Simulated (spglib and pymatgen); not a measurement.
Space group Pm-3n (No. 223); a = b = c = 5.328 Å, α = β = γ = 90.00°

| atom | site | symmetry | x | y | z |
|---|---|---|---|---|---|
| Nb | 6d | -4m.2 | 0.0000 | 0.2500 | 0.5000 |
| In | 2a | m-3. | 0.0000 | 0.0000 | 0.0000 |

In the conventional cell, repeated periodically, the In atom at (0.0000, 0.0000, 0.0000) of the first cell is replaced by Sc; no atom relaxes.

Task: Which space group has the crystal after this change?

Result: Cubic, point group m-3 (order 24, from 48), Pearson symbol cP8. Sites in one of the equivalent settings:

Space group Pm-3 (No. 200); a = b = c = 5.328 Å, α = β = γ = 90.00°

| atom | site | symmetry | x | y | z |
|---|---|---|---|---|---|
| Nb | 6g | mm2.. | 0.0000 | 0.2500 | 0.5000 |
| Sc | 1a | m-3. | 0.0000 | 0.0000 | 0.0000 |
| In | 1b | m-3. | 0.5000 | 0.5000 | 0.5000 |

Structure: Materials Project mp-22060, relaxed with DFT. Worked out with spglib and pymatgen to 0.01 Å.
